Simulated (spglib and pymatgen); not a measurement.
**BaNaYWO₆ in F-43m**

Space group F-43m (No. 216); a = b = c = 8.4136 Å, α = β = γ = 90.00°

| atom | site | symmetry | x | y | z |
|---|---|---|---|---|---|
| Na | 4c | -43m | 0.2500 | 0.2500 | 0.2500 |
| Ba | 4d | -43m | 0.7500 | 0.7500 | 0.7500 |
| Y | 4b | -43m | 0.5000 | 0.5000 | 0.5000 |
| W | 4a | -43m | 0.0000 | 0.0000 | 0.0000 |
| O | 24f | 2.mm | 0.0000 | 0.0000 | 0.2324 |

**Question.** List all atoms of the conventional cell.

**Answer.** 40 atoms, in fractional coordinates:

| atom | x | y | z |
|---|---|---|---|
| Na | 0.2500 | 0.2500 | 0.2500 |
| Na | 0.2500 | 0.7500 | 0.7500 |
| Na | 0.7500 | 0.2500 | 0.7500 |
| Na | 0.7500 | 0.7500 | 0.2500 |
| Ba | 0.2500 | 0.2500 | 0.7500 |
| Ba | 0.2500 | 0.7500 | 0.2500 |
| Ba | 0.7500 | 0.2500 | 0.2500 |
| Ba | 0.7500 | 0.7500 | 0.7500 |
| Y | 0.0000 | 0.0000 | 0.5000 |
| Y | 0.0000 | 0.5000 | 0.0000 |
| Y | 0.5000 | 0.0000 | 0.0000 |
| Y | 0.5000 | 0.5000 | 0.5000 |
| W | 0.0000 | 0.0000 | 0.0000 |
| W | 0.0000 | 0.5000 | 0.5000 |
| W | 0.5000 | 0.0000 | 0.5000 |
| W | 0.5000 | 0.5000 | 0.0000 |
| O | 0.0000 | 0.0000 | 0.2324 |
| O | 0.0000 | 0.0000 | 0.7676 |
| O | 0.0000 | 0.2324 | 0.0000 |
| O | 0.0000 | 0.2676 | 0.5000 |
| O | 0.0000 | 0.5000 | 0.2676 |
| O | 0.0000 | 0.5000 | 0.7324 |
| O | 0.0000 | 0.7324 | 0.5000 |
| O | 0.0000 | 0.7676 | 0.0000 |
| O | 0.2324 | 0.0000 | 0.0000 |
| O | 0.2324 | 0.5000 | 0.5000 |
| O | 0.2676 | 0.0000 | 0.5000 |
| O | 0.2676 | 0.5000 | 0.0000 |
| O | 0.5000 | 0.0000 | 0.2676 |
| O | 0.5000 | 0.0000 | 0.7324 |
| O | 0.5000 | 0.2324 | 0.5000 |
| O | 0.5000 | 0.2676 | 0.0000 |
| O | 0.5000 | 0.5000 | 0.2324 |
| O | 0.5000 | 0.5000 | 0.7676 |
| O | 0.5000 | 0.7324 | 0.0000 |
| O | 0.5000 | 0.7676 | 0.5000 |
| O | 0.7324 | 0.0000 | 0.5000 |
| O | 0.7324 | 0.5000 | 0.0000 |
| O | 0.7676 | 0.0000 | 0.0000 |
| O | 0.7676 | 0.5000 | 0.5000 |

The structure is the DFT-relaxed one (GGA, GGA+U or r2SCAN) of Materials Project entry mp-1516963. Worked out with spglib and pymatgen to 0.01 Å.
